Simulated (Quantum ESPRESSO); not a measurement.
Quantum ESPRESSO run on Cl (P1, 4 atoms in the cell): self-consistent single point.

Computed with vdW-DF2, PseudoDojo stringent norm-conserving (PBE) pseudopotentials (plane waves; Quantum ESPRESSO).

```
Cl
1.0
    2.24000    -3.12000     0.00000
    2.24000     3.12000     0.00000
    0.00000     0.00000     8.26000
Cl
4
Direct
  0.89610   0.89090   0.89845
  0.61709   0.60759   0.39534
  0.36873   0.37398   0.60884
  0.11808   0.12753   0.09736
```

Reference input (self-consistent single point, DFT, PBE, plane waves, PseudoDojo stringent norm-conserving (PBE) pseudopotentials): ecutwfc = 60 Ry; occupations = smearing; smearing = gaussian; degauss = 0.00147 Ry; potentials = {Cl: Cl.upf}; K_POINTS = automatic 6 6 3 0 0 0; conv_thr = 1e-09 Ry; mixing_beta = 0.7. This run's input differs from it in these lines:

```diff
@@ -15,2 +15,3 @@
   degauss = 0.00147
+  input_dft = 'vdw-df2'
 /
```

The program printed (abridged):

```
     Self-consistent Calculation

     iteration #  1     ecut=    60.00 Ry     beta= 0.70

     Threshold (ethr) on eigenvalues was too large:
     Diagonalizing with lowered threshold

     total energy              =    -132.42551255 Ry
     estimated scf accuracy    <       0.11109643 Ry

     iteration #  2     ecut=    60.00 Ry     beta= 0.70

     total energy              =    -132.43570128 Ry
     estimated scf accuracy    <       0.00742989 Ry

     iteration #  3     ecut=    60.00 Ry     beta= 0.70
     c_bands:  1 eigenvalues not converged

     total energy              =    -132.43708895 Ry
     estimated scf accuracy    <       0.00132970 Ry

   [... 5 blocks of this kind left out ...]

     iteration #  9     ecut=    60.00 Ry     beta= 0.70

     total energy              =    -132.43747763 Ry
     estimated scf accuracy    <          1.6E-09 Ry

     iteration # 10     ecut=    60.00 Ry     beta= 0.70
     End of self-consistent calculation

     the Fermi energy is     1.3832 ev

!    total energy              =    -132.43747763 Ry
     estimated scf accuracy    <          1.7E-10 Ry
     smearing contrib. (-TS)   =      -0.00000000 Ry
     internal energy E=F+TS    =    -132.43747763 Ry

     convergence has been achieved in  10 iterations

     Forces acting on atoms (cartesian axes, Ry/au):

     atom    1 type  1   force =    -0.05418176   -0.00125310   -0.08725810
     atom    2 type  1   force =     0.00697516    0.00087883   -0.00886696
     atom    3 type  1   force =    -0.00634672   -0.00081681    0.00761043
     atom    4 type  1   force =     0.05355332    0.00119107    0.08851462

     Total force =     0.146569     Total SCF correction =     0.000028

          total   stress  (Ry/bohr**3)                   (kbar)     P=       25.84
   0.00013138   0.00000514   0.00020050           19.33        0.76       29.49
   0.00000514   0.00002140   0.00000680            0.76        3.15        1.00
   0.00020050   0.00000680   0.00037424           29.49        1.00       55.05

   JOB DONE.
```

The run converged in 10 iterations. Against the reference run the pressure goes from 1.38 to 2.58 GPa, the largest force goes from 1.595 to 2.660 eV/Å and the gap on the mesh goes from 2.292 to 2.338 eV.

The starting cell has typed, rounded lattice constants, without a prior relaxation at this level. Its atoms were displaced at random from the sites of space group no. 64. Forces in this geometry exceed 1 eV/Å.

Cost on one core of a shared machine: roughly 4 min.
